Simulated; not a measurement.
# Quick settings and what they miss: Nb2O5 (P1, 7 atoms in the cell)

Self-consistent single point.

```
Nb2O5
1.0
    6.50375    -1.92941     0.00000
    6.50375     1.92941     0.00000
   -0.05884     0.00000     4.01819
Nb O
2 5
Direct
  0.85636   0.85011   0.93480
  0.14015   0.15313   0.06117
  0.84763   0.85252   0.48323
  0.15524   0.14464   0.52216
  0.00279   0.99760   0.99884
  0.68188   0.68765   0.00440
  0.31594   0.31435   0.99541
```

Method: LDA (PW92), PAW files made with PBE (plane waves).

Base settings: basis.ecutwfc = 30.9 Ry; kpoints.mp_grid.grid = 5 5 4; hamiltonian.xc = lda; hamiltonian.pseudopotentials = {kind: paw} (the program's default PAW files); scf.occupations.method = fixed.

Tight run (finer mesh or higher cutoff; not a proven limit): basis.ecutwfc: 30.9 Ry → 43.4 Ry; kpoints.mp_grid.grid: 5 5 4 → 7 7 6; scf.convergence.dr2_threshold: default (1e-07 eV) → 1e-09 eV. It gave top of the valence band (on the code's own zero) 5.69 eV; gap on the k-point mesh 1.96 eV; pressure -12.25 GPa; largest force (vector length) 1.455 eV/Å.

Quick runs, as changes from the base:
- A: the base itself
- B: kpoints.mp_grid.grid: 5 5 4 → 4 4 4; hamiltonian.xc: lda → pbesol; scf.occupations.method: fixed → fermi_dirac; scf.occupations.width: default → 0.0367 Ry [PBEsol]
- C: basis.ecutwfc: 30.9 Ry → 18.4 Ry; kpoints.mp_grid.grid: 5 5 4 → 3 3 3; hamiltonian.xc: lda → pbesol; kpoints.mp_grid.shift: default → 0.5 0.5 0.5; scf.convergence.dr2_threshold: default (1e-07 eV) → 0.001 eV [PBEsol]
- D: basis.ecutwfc: 30.9 Ry → 15.4 Ry; kpoints.mp_grid.grid: 5 5 4 → 2 2 2; scf.occupations.method: fixed → methfessel_paxton; scf.occupations.width: default → 0.0147 Ry
- E: basis.ecutwfc: 30.9 Ry → 15.4 Ry; kpoints.mp_grid.grid: 5 5 4 → 4 4 4; hamiltonian.xc: lda → pbesol; scf.occupations.method: fixed → fermi_dirac; scf.occupations.width: default → 0.01 Ry [PBEsol]
- F: basis.ecutwfc: 30.9 Ry → 18.4 Ry; kpoints.mp_grid.grid: 5 5 4 → 1 1 1; scf.occupations.method: fixed → cold; scf.occupations.width: default → 0.02 Ry; width narrowed by the program to 0.1940 eV
- G: kpoints.mp_grid.grid: 5 5 4 → 3 3 3; hamiltonian.xc: lda → b3lyp [B3LYP]

Energies are extrapolated to zero smearing width, which holds to low order in the width alone.

Dashes: energy of B, C, E, G, another energy zero; count of G, another kind of functional, whose work the count does not hold.

Gaps are read on each run's own mesh, which may miss the band edges.

† marks runs with another functional, U, potentials or spin treatment: their distance from the tight run is not a convergence error alone.

The count of work is k-points × plane waves × bands × iterations; it is no time. 

Pressures in the table are the program's without its Pulay estimate, at a fixed set of plane waves; the tight run's value above holds the estimate.

The starting cell comes from a database of computed structures (which also holds hypothetical and non-ambient phases and stackings), without a prior relaxation at this level. Its atoms were displaced at random from the sites of space group no. 12. In the base run, with a pressure of about -12 GPa the cell is away from its equilibrium volume at this level. In the base run, forces exceed 1 eV/Å.

```csv
run,energy less tight (meV/atom),pressure less tight (GPa),largest miss in a force vector (eV/Å),gap on the mesh less tight (eV),count of work / tight
A,5.5,-0.46,0.047,0.019,0.17
B†,–,4.88,0.364,0.112,0.11
C†,–,-55.07,0.487,0.620,0.014
D,3576.6,-144.55,0.768,-0.104,0.0086
E†,–,-135.60,1.643,-0.046,0.044
F,2906.7,-43.76,14.686,-0.330,0.0021
G†,–,6.30,0.522,2.038,–
```

Among the runs at the tight run's level, the energy misses run from 5.5 to 3576.6 meV/atom.

Keys are those of the program.
